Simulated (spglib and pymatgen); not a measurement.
The cell below is in an arbitrary setting: basis, origin, orientation and order of atoms are not standard.

```
CELL_PARAMETERS angstrom
     -3.69089     0.00000     7.12950
     11.61326     0.00000    -7.12950
      7.65208     3.97414    -7.12950
ATOMIC_POSITIONS crystal
  H  0.38776 0.21190 0.41137
  H  0.36606 0.60050 0.72557
  H  0.80716 0.29250 0.25017
  H  0.11336 0.33160 0.83717
  H  0.47126 0.99530 0.93597
  H  0.10696 0.83800 0.82437
  Na 0.68906 0.67460 0.25757
  Na 0.26226 0.60140 0.40397
  O  0.71916 0.79530 0.83937
  O  0.34136 0.82220 0.02097
  O  0.21716 0.99840 0.29697
  O  0.61556 0.03200 0.68597
  O  0.71056 0.30390 0.82217
  O  0.76036 0.38720 0.97557
  O  0.28356 0.33010 0.26457
  O  0.84976 0.26390 0.39697
  O  0.75096 0.96460 0.36457
  O  0.15116 0.51240 0.64057
  S  0.58126 0.00390 0.56437
  S  0.84766 0.23750 0.09717
```

Task: Determine the space group and list the independent atoms.

Result: Monoclinic, point group m, Pearson symbol mS40; the primitive cell holds 20 atoms. Sites, in one of the equivalent choices of origin:

Space group Cc (No. 9); a = 7.922 Å, b = 7.948 Å, c = 8.028 Å, α = 90.00°, β = 117.37°, γ = 90.00°

| atom | site | symmetry | x | y | z |
|---|---|---|---|---|---|
| Na | 4a | 1 | 0.0171 | 0.4634 | 0.4932 |
| H | 4a | 1 | 0.1770 | 0.3026 | 0.2763 |
| H | 4a | 1 | 0.4639 | 0.7468 | 0.1809 |
| H | 4a | 1 | 0.1313 | 0.0403 | 0.5008 |
| S | 4a | 1 | 0.4998 | 0.3832 | 0.2493 |
| O | 4a | 1 | 0.3606 | 0.5169 | 0.1581 |
| O | 4a | 1 | 0.0887 | 0.1776 | 0.6339 |
| O | 4a | 1 | 0.1761 | 0.0331 | 0.9252 |
| O | 4a | 1 | 0.4287 | 0.2457 | 0.3208 |
| O | 4a | 1 | 0.0464 | 0.3451 | 0.2345 |

Coordinates from mp-696347 of the Materials Project (computed, not measured). Worked out with spglib and pymatgen to 0.01 Å.
